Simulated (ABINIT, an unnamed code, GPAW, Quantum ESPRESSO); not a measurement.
One structure in several programs: CaH2 (P1, 6 atoms in the cell)

Self-consistent single point.

```
CaH2
1.0
    1.88982    -3.32855     0.00000
    1.88982     3.32855     0.00000
    0.00000     0.00000     5.34597
Ca H
2 4
Direct
  0.15217   0.82757   0.75064
  0.84069   0.17797   0.25862
  0.82382   0.16392   0.75223
  0.18655   0.82519   0.25397
  0.50249   0.50060   0.49170
  0.49429   0.50475   0.99283
```

Shared settings, as the unnamed code writes them: kpoints.mp_grid.grid = 2 2 1; scf.occupations.method = fixed. Potentials and cutoffs stand in the table.

```csv
code,model,pressure (GPa),largest force (eV/Å),gap on the mesh (eV),cutoff
unnamed code,"LDA (PW92), PAW files made with PBE",-4.73,0.354,1.746,420 eV
ABINIT,"LDA (PW92), norm-conserving pseudopotentials (PseudoDojo nc-sr-04 LDA standard)",-4.69,0.354,1.749,37 Ha
GPAW,"LDA (Perdew-Wang 92), GPAW PAW datasets LDA (gpaw-data 1.0.1)",-4.21,0.363,1.754,850 eV
Quantum ESPRESSO,"LDA (PZ), GBRV 1.5 ultrasoft (LDA) pseudopotentials",-4.64,0.355,1.749,40 Ry
```

Size of the force on each atom (eV/Å): Sizes of forces hide their directions.

```tsv
code	Ca1	Ca2	H3	H4	H5	H6
unnamed code	0.152	0.335	0.116	0.354	0.174	0.184
ABINIT	0.152	0.335	0.116	0.354	0.174	0.184
GPAW	0.155	0.341	0.115	0.363	0.172	0.182
Quantum ESPRESSO	0.153	0.337	0.116	0.355	0.174	0.184
```

Gaps are read on the mesh. Another mesh or the band path gives a smaller gap, so these values are not converged in the mesh.

The spread over the programs that give each value: pressure within 0.52 GPa; largest force within 0.009 eV/Å; gap on the mesh within 0.008 eV.

The unnamed code's pressure is given at a fixed set of plane waves, as the other plane-wave codes print theirs; with its correction for the finite basis it is -4.65 GPa. The same LDA comes in different parametrisations, which differ slightly.

On the base mesh (5 5 3) the same programs gave: the unnamed code pressure -4.10 GPa, gap on the mesh 0.733 eV; Quantum ESPRESSO pressure -4.02 GPa, gap on the mesh 0.735 eV; ABINIT pressure -4.07 GPa, gap on the mesh 0.735 eV; GPAW pressure -3.59 GPa, gap on the mesh 0.753 eV.

The values differ from the base mesh's, so the mesh still matters here: the table compares the programs at equal settings.

The starting cell comes from a database of computed structures (which also holds hypothetical and non-ambient phases and stackings), without a prior relaxation at this level. Its atoms were displaced at random from the sites of space group no. 63.

Keys are those of the unnamed code.
